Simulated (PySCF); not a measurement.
Gas-phase reaction: SnH₄ + C₄H₈ (cis-2-butene) = Sn(CH₃)₄

Energies from PySCF, thermal terms from the rigid-rotor harmonic-oscillator model, ideal gas at 1 bar. † marks an energy on the PBE0/def2-TZVP geometry and frequencies. MP2 freezes the core. All species are closed-shell singlets. B3LYP is the form with VWN-RPA correlation. Sn: scalar-relativistic def2 core potential, no spin-orbit coupling. MP2 isn't extrapolated to the basis-set limit.

MP2/def2-SVP† gives ΔH°(298 K) = -139 kJ.

### Question
What do PBE/def2-TZVP†, LDA/def2-TZVP†, B3LYP/def2-TZVP† give?

### Answer
PBE/def2-TZVP†: -147 kJ; LDA/def2-TZVP†: -152 kJ; B3LYP/def2-TZVP†: -131 kJ. For scale, ΔH°(298 K) is -139 kJ at this level, -158 kJ at ωB97M-V/def2-TZVP†, and runs from -195 to 58 kJ over the 16 levels computed.
